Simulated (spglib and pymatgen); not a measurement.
**H8Pd(NCl3)2 in P2₁/c**

Space group P2₁/c (No. 14); a = 6.896 Å, b = 6.875 Å, c = 12.166 Å, α = γ = 90.00°, β = 124.52°

| atom | site | symmetry | x | y | z |
|---|---|---|---|---|---|
| H | 4e | 1 | 0.4022 | 0.4765 | 0.2531 |
| H | 4e | 1 | 0.2741 | 0.4426 | 0.3352 |
| H | 4e | 1 | 0.2291 | 0.6490 | 0.2497 |
| H | 4e | 1 | 0.1099 | 0.4387 | 0.1678 |
| Pd | 2a | -1 | 0.0000 | 0.0000 | 0.0000 |
| N | 4e | 1 | 0.7464 | 0.0014 | 0.2486 |
| Cl | 4e | 1 | 0.2566 | 0.2855 | 0.4965 |
| Cl | 4e | 1 | 0.7927 | 0.2611 | 0.0062 |
| Cl | 4e | 1 | 0.2412 | 0.9941 | 0.2317 |

Q: How many optical modes are there at Γ, of which symmetry, and which show in IR and Raman spectra?

A: Point group 2/m, 34 atoms in the primitive cell, 102 modes. Γ = 24Ag + 24Bg + 27Au + 27Bu. Acoustic: Au + 2Bu. IR active: 26Au + 25Bu. Raman active: 24Ag + 24Bg. Silent: none. (Labels as in phonopy's character tables, standard setting.)

The structure is the DFT-relaxed one (GGA, GGA+U or r2SCAN) of Materials Project entry mp-643735. (spglib and pymatgen; tolerance 0.01 Å.)
